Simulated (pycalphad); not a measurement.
Effect of Sn content in Al-Sn-Zn

Computed with pycalphad from the COST 507 light-alloy database (1999), at 1 atm. The database dates from 1999; later assessments differ in places, in temperatures and in the compounds included. Phase fractions are per mole of atoms.

Question: One of these alloys has its liquidus at 637 °C, its solidus at 224 °C, and holds fcc 0.96, bct (Sn) 0.04 at 187 °C. Which?
A) Al-1.84Sn-0.69Zn (at.%)
B) Al-7.36Sn-0.69Zn (at.%)
C) Al-3.68Sn-0.69Zn (at.%)
D) Al-2.76Sn-0.69Zn (at.%)
E) Al-0.46Sn-0.69Zn (at.%)
F) Al-0.92Sn-0.69Zn (at.%)

Answer: C, Al-3.68Sn-0.69Zn (at.%). The others: Al-0.46Sn-0.69Zn (at.%), liquidus 655, solidus 224; Al-0.92Sn-0.69Zn (at.%), liquidus 652, solidus 224; Al-1.84Sn-0.69Zn (at.%), liquidus 647, solidus 224; Al-2.76Sn-0.69Zn (at.%), liquidus 642, solidus 224; Al-7.36Sn-0.69Zn (at.%), liquidus 621, solidus 224
